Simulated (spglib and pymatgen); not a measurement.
Total pair distribution g(r) of the ideal crystal, all pairs weighted alike, broadened by a Gaussian of σ = 0.08 Å:

(r (Å), g(r)): (2.1, 0.00); (2.2, 0.01); (2.3, 0.50); (2.4, 3.70); (2.5, 5.75); (2.6, 1.88); (2.7, 0.13); (2.8, 0.00); (2.9, 0.00); (3.0, 0.00); (3.1, 0.00); (3.2, 0.08); (3.3, 0.77); (3.4, 1.70); (3.5, 2.14); (3.6, 4.18); (3.7, 2.45); (3.8, 0.33); (3.9, 0.39); (4.0, 1.11); (4.1, 0.67); (4.2, 0.21); (4.3, 1.05); (4.4, 1.88); (4.5, 0.71); (4.6, 0.11); (4.7, 0.36); (4.8, 0.60); (4.9, 0.69); (5.0, 0.68); (5.1, 0.18); (5.2, 0.03); (5.3, 0.25); (5.4, 0.63); (5.5, 0.47); (5.6, 1.27); (5.7, 2.25); (5.8, 0.97); (5.9, 1.15); (6.0, 2.23)

Q: To which candidate does the pair distribution belong?
(A) YGe3, Cmcm (No. 63), a = 4.0239 Å, b = 21.0726 Å, c = 3.8946 Å, α = β = γ = 90.00°
(B) Y2C, R-3m, hexagonal axes (No. 166), a = b = 3.6203 Å, c = 18.3508 Å, α = β = 90.00°, γ = 120.00°
(C) Y3Ge5, Fdd2 (No. 43), a = 5.7688 Å, b = 17.3692 Å, c = 13.7398 Å, α = β = γ = 90.00°
(D) SiC, F-43m (No. 216), a = b = c = 4.3540 Å, α = β = γ = 90.00°

A: B, Y2C, R-3m, hexagonal axes (No. 166), a = b = 3.6203 Å, c = 18.3508 Å, α = β = 90.00°, γ = 120.00°

Other candidates: YGe3, DFT-relaxed, Materials Project mp-29772; Y3Ge5, DFT-relaxed, Materials Project mp-17118; SiC, DFT-relaxed, Materials Project mp-8062.

Coordinates from mp-1334 of the Materials Project (computed, not measured). (spglib and pymatgen; tolerance 0.01 Å.)
